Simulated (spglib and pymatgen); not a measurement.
# K₄ZrO₄ structure problem

This cell was written in a non-standard basis with a shifted origin.

```cif
data_K8O8Zr2
_chemical_formula_sum 'K8 O8 Zr2'
_space_group_name_H-M_alt 'P 1'
_space_group_IT_number 1
_cell_length_a 10.79891
_cell_length_b 11.42721
_cell_length_c 9.95669
_cell_angle_alpha 34.840
_cell_angle_beta 40.642
_cell_angle_gamma 66.305
loop_
_space_group_symop_operation_xyz
  'x, y, z'
loop_
_atom_site_label
_atom_site_type_symbol
_atom_site_fract_x
_atom_site_fract_y
_atom_site_fract_z
_atom_site_occupancy
K1 K 0.95305 0.89463 0.92097 1
K2 K 0.97835 0.42113 0.22197 1
K3 K 0.78375 0.69313 0.87567 1
K4 K 0.16595 0.12443 0.88847 1
K5 K 0.49855 0.42153 0.04497 1
K6 K 0.69315 0.14953 0.39127 1
K7 K 0.52385 0.94803 0.34597 1
K8 K 0.31095 0.71823 0.37847 1
O1 O 0.40555 0.62623 0.13877 1
O2 O 0.97675 0.29993 0.59537 1
O3 O 0.20065 0.91593 0.48327 1
O4 O 0.50015 0.54273 0.67157 1
O5 O 0.93405 0.57853 0.63487 1
O6 O 0.27625 0.92673 0.78367 1
O7 O 0.07135 0.21643 0.12817 1
O8 O 0.54285 0.26413 0.63207 1
Zr1 Zr 0.34035 0.24323 0.96527 1
Zr2 Zr 0.13655 0.59943 0.30167 1
```

Q: Reduce this cell to its standard setting and name the space group.

A: Triclinic, point group -1, Pearson symbol aP18; the primitive cell holds 18 atoms. Sites, in one of the equivalent choices of origin:

Space group P-1 (No. 2); a = 6.554 Å, b = 6.561 Å, c = 9.776 Å, α = 72.07°, β = 80.16°, γ = 67.13°

| atom | site | symmetry | x | y | z |
|---|---|---|---|---|---|
| K | 2i | 1 | 0.7756 | 0.0419 | 0.3856 |
| K | 2i | 1 | 0.2599 | 0.4117 | 0.8282 |
| K | 2i | 1 | 0.2413 | 0.7608 | 0.0246 |
| K | 2i | 1 | 0.2735 | 0.5140 | 0.4407 |
| Zr | 2i | 1 | 0.2800 | 0.1537 | 0.2444 |
| O | 2i | 1 | 0.0378 | 0.2898 | 0.3773 |
| O | 2i | 1 | 0.5384 | 0.1586 | 0.6458 |
| O | 2i | 1 | 0.4676 | 0.3444 | 0.1934 |
| O | 2i | 1 | 0.1403 | 0.1595 | 0.0788 |

The structure is the DFT-relaxed one (GGA, GGA+U or r2SCAN) of Materials Project entry mp-1211624. By spglib and pymatgen, symprec 0.01 Å.
